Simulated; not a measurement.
Two spin states of CH+, each at its own minimum; 2S+1 = 1, 3, 5 were tried, and our sources give no spin for the ground state.

Each state is the lowest solution found for its spin in def2 and cc sets. The singlet is a restricted closed-shell determinant, which can mix singlet states where a π or δ shell is part-filled.

Correlated levels freeze the cores.

Programs: an electronic-structure code (Gaussian orbitals).

Estimate the energy of the multiplicity-3 state above the multiplicity-1 state that CCSD(T)/def2-TZVPP returns for this input.

27.0 kcal/mol

Estimate the energy of the multiplicity-3 state above the multiplicity-1 state that wB97X-V/def2-TZVPP returns for this input.

23.9 kcal/mol

What is the computed energy of the multiplicity-3 state above the multiplicity-1 state (PBE/def2-TZVPP)?

17.6 kcal/mol

Doubts at one or more of the structures used: a restricted determinant that unrestricted orbitals would lower (CCSD(T)/def2-TZVPP).

The program is a first-principles code.
